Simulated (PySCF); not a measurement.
Gas-phase reaction: 3 SiCl + 4 ClF ⇌ 2 SiCl2F2 + SiCl3

Computed with PySCF and rigid-rotor harmonic-oscillator thermochemistry at 1 bar. † marks an energy on the PBE0/def2-TZVP geometry and frequencies; other levels use their own. CCSD(T) freezes the core. 6-31G* has spherical d functions here. Open shells (unrestricted): SiCl (multiplicity 2), SiCl3 (multiplicity 2); the rest are closed-shell singlets. Spin-orbit splitting is ignored; it lowers the true energy and changes the entropy of SiCl. B3LYP is the form with VWN-RPA correlation. CCSD(T) isn't extrapolated to the basis-set limit.

```json
[
 {"level": "B3LYP/6-31G*", "ΔH°(298 K), kJ": "(withheld)"},
 {"level": "CCSD(T)/def2-SVP†", "ΔH°(298 K), kJ": "(withheld)"},
 {"level": "HF/def2-TZVP†", "ΔH°(298 K), kJ": "-2777"},
 {"level": "PBE/def2-TZVP†", "ΔH°(298 K), kJ": "-2632"},
 {"level": "PBE0/def2-TZVP", "ΔH°(298 K), kJ": "-2751"},
 {"level": "ωB97M-V/def2-TZVP†", "ΔH°(298 K), kJ": "(withheld)"}
]
```

Some entries are withheld; supply them.


- B3LYP/6-31G*, ΔH°(298 K), kJ: -2630
- CCSD(T)/def2-SVP†, ΔH°(298 K), kJ: -2682
- ωB97M-V/def2-TZVP†, ΔH°(298 K), kJ: -2777
